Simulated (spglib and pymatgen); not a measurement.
## Sm$_{4}$S$_{3}$N$_{2}$ in C2/m

Space group C2/m (No. 12); a = 13.2522 Å, b = 3.9284 Å, c = 10.1524 Å, α = 90.00°, β = 128.88°, γ = 90.00°

| atom | site | symmetry | x | y | z |
|---|---|---|---|---|---|
| Sm | 4i | m | 0.2441 | 0.0000 | 0.3531 |
| Sm | 4i | m | 0.4368 | 0.0000 | 0.1441 |
| S | 2a | 2/m | 0.0000 | 0.0000 | 0.0000 |
| S | 4i | m | 0.1697 | 0.0000 | 0.7810 |
| N | 4i | m | 0.3542 | 0.0000 | 0.6397 |

Describe the stacking of atomic layers parallel to (110) and the surface mesh of an ideal cut.

Surface mesh 6.911 Å × 8.148 Å, angle 95.6°, area 56.04 Å². The stacking repeats (up to a lateral shift) every 3.671 Å. Layers (atoms within 0.1 Å grouped), per mesh:

```tsv
layer	height (Å)	atoms	gap to next (Å)
1	0.00	S	0.27
2	0.27	Sm	0.40
3	0.68	N	0.30
4	0.98	Sm	0.46
5	1.44	Sm	0.30
6	1.75	N	0.40
7	2.15	Sm	0.27
8	2.43	S	0.62
9	3.05	S	0.62
```

The structure is the DFT-relaxed one (GGA, GGA+U or r2SCAN) of Materials Project entry mp-3062. Worked out with spglib and pymatgen to 0.01 Å.
